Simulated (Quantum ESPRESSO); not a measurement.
**K in NaH: quadrupolar couplings**

Host, cell and atoms relaxed with PBE and no dispersion term (field gradients by a PBE PAW density (pw.x of a modified build of Quantum ESPRESSO, JTH datasets) with the all-electron reconstruction of Petrilli and co-workers, 30 Ha, k-mesh 5×5×5 through Γ):

| site | site symmetry | Vzz (10²¹ V/m²) | η_Q | ∣C_Q∣ (MHz) |
|---|---|---|---|---|
| Na (atoms 1, 3, 5, 7) | m-3m | 0 | – | 0 (²³Na) |
| H (atoms 2, 4, 6, 8) | m-3m | 0 | – | 0 (²H) |

Its cell: a = 4.802 Å, b = 4.802 Å, c = 4.802 Å, α = 90.00°, β = 90.00°, γ = 90.00°.

Changed cell (atom 1 is the new one; 30 Ha, k-mesh 5×5×5 through Γ):

```
CELL_PARAMETERS angstrom
      5.06573     0.00000     0.00000
      0.00000     5.06573     0.00000
      0.00000     0.00000     5.06573
ATOMIC_POSITIONS crystal
  K  0.00000 0.00000 0.00000
  H  0.50000 0.00000 0.00000
  Na 0.00000 0.50000 0.50000
  H  0.50000 0.50000 0.50000
  Na 0.50000 0.00000 0.50000
  H  0.00000 0.00000 0.50000
  Na 0.50000 0.50000 0.00000
  H  0.00000 0.50000 0.00000
```
The cell was made here from a computed Materials Project entry: one of 4 Na replaced by K, cell and atoms relaxed (PBE without dispersion, pw.x of Quantum ESPRESSO, symmetry kept). The parent is NaH in Fm-3m; whether this form has been observed was not checked. The swapped cell is a model, not a known phase. Stability against distortions was not tested.

Quadrupole moments taken as inputs (sizes, barn, from the tables of PySCF and pymatgen): ²³Na 0.104, ²H 0.00286, ³⁹K 0.0585.

Convention: |Vzz| is the largest principal value, η_Q = (Vxx − Vyy)/Vzz, |C_Q| = |eQVzz/h|. Cores are frozen. The structure is static (0 K, no zero-point motion).

Task: What do the sites of the changed cell show?

Result: 
```json
[
 {"site": "K (atom 1)", "distance to atom 1 (Å)": "–", "Vzz (10²¹ V/m²)": "0", "η_Q": "–", "∣C_Q∣ (MHz)": "0"},
 {"site": "H1 (atoms 2, 6, 8)", "distance to atom 1 (Å)": "2.53", "Vzz (10²¹ V/m²)": "under 0.2", "η_Q": "–", "∣C_Q∣ (MHz)": "under 0.013"},
 {"site": "Na (atoms 3, 5, 7)", "distance to atom 1 (Å)": "3.58", "Vzz (10²¹ V/m²)": "under 0.2", "η_Q": "–", "∣C_Q∣ (MHz)": "under 0.49"},
 {"site": "H2 (atom 4)", "distance to atom 1 (Å)": "4.39", "Vzz (10²¹ V/m²)": "0", "η_Q": "–", "∣C_Q∣ (MHz)": "0"}
]
```
The swap repeats in every cell, so this is an ordered compound and not a dilute impurity.
